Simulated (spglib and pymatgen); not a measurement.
```cif
data_I32Pt8
_chemical_formula_sum 'Pt8 I32'
_space_group_name_H-M_alt 'Pbca'
_space_group_IT_number 61
_space_group_name_Hall '-P 2ac 2ab'
_cell_length_a 6.93375
_cell_length_b 13.39515
_cell_length_c 15.91440
_cell_angle_alpha 90.000
_cell_angle_beta 90.000
_cell_angle_gamma 90.000
loop_
_atom_site_label
_atom_site_type_symbol
_atom_site_symmetry_multiplicity
_atom_site_Wyckoff_symbol
_atom_site_fract_x
_atom_site_fract_y
_atom_site_fract_z
_atom_site_occupancy
Pt1 Pt 8 c 0.40529 0.32711 0.31091 1
I1 I 8 c 0.22129 0.44010 0.18482 1
I2 I 8 c 0.24990 0.44594 0.42727 1
I3 I 8 c 0.08548 0.21541 0.30682 1
I4 I 8 c 0.05582 0.20939 0.06882 1
```

Question: List the strongest reflections for Cu Kα radiation (λ = 1.54184 Å).

Answer: Simulated powder pattern, Cu Kα, λ = 1.54184 Å (kinematic, ideal powder, no thermal factors, no anomalous dispersion; the 30 strongest lines at most, above 1 %, up to 2θ = 90°):

```
2θ (°)  I/Imax (%)    hkl
------  ----------  -----
11.12           51  (002)
13.22           28  (020)
14.35           78  (021)
16.96           14  (102)
17.31           12  (022)
18.22           40  (112)
19.25           15  (121)
22.12           23  (113)
27.21          9.5  (041)
29.00           57  (220)
29.11          100  (124)
29.14           40  (133)
31.60           15  (043)
31.64           11  (115)
32.80           18  (134)
33.20           45  (231)
34.20           18  (143)
37.03           29  (135)
39.88           15  (153)
41.24           16  (145)
42.65          9.8  (250)
42.73           10  (154)
43.05           18  (251)
45.38           54  (304)
45.60           28  (008)
46.18           15  (155)
48.57           10  (164)
52.30          9.7  (237)
54.95           17  (228)
73.83           11  (384)
```

The structure is the DFT-relaxed one (GGA, GGA+U or r2SCAN) of Materials Project entry mp-669496. Worked out with spglib and pymatgen to 0.01 Å.
